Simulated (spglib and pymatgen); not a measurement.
RbCdH2I3O structure problem

Data:

```xyz
16
Lattice="5.5473 -5.1216 0.0000 5.5473 5.1216 0.0000 -0.0789 0.0000 8.9866" Properties=species:S:1:pos:R:3 pbc="T T T"
Rb     6.6692    -1.1318     1.5636
Rb     6.6298     1.1318     6.0569
Cd     5.5044    -4.7752     4.4928
Cd     5.4650     4.7752     8.9861
H      7.5075     1.9603     2.8935
H      7.4680    -1.9603     7.3868
H      5.9553     1.9622     2.8830
H      5.9159    -1.9622     7.3763
I      4.4990    -2.1707     4.5422
I      4.5385     2.1707     0.0489
I      1.7254    -0.0727     6.7518
I      1.7648     0.0727     2.2585
I      9.1293    -1.6841     4.5450
I      9.1688     1.6841     0.0517
O      6.7225     1.4098     3.1297
O      6.6830    -1.4098     7.6230
```

Q: Determine the space group and list the independent atoms.

A: Monoclinic, point group m, Pearson symbol mS32; the primitive cell holds 16 atoms. Sites, in one of the equivalent choices of origin:

Space group Cc (No. 9); a = 11.0946 Å, b = 10.2432 Å, c = 8.9869 Å, α = 90.00°, β = 90.50°, γ = 90.00°

```tsv
atom	site	symmetry	x	y	z
Rb	4a	1	0.1024	0.3895	0.1740
Cd	4a	1	0.4997	0.4662	0.0000
H	4a	1	0.1790	0.6914	0.3220
H	4a	1	0.0391	0.6916	0.3208
I	4a	1	0.4091	0.2119	0.0054
I	4a	1	0.1609	0.0071	0.2513
I	4a	1	0.3265	0.6644	0.0057
O	4a	1	0.1084	0.6376	0.3483
```

The structure is the DFT-relaxed one (GGA, GGA+U or r2SCAN) of Materials Project entry mp-634062. (spglib and pymatgen; tolerance 0.01 Å.)
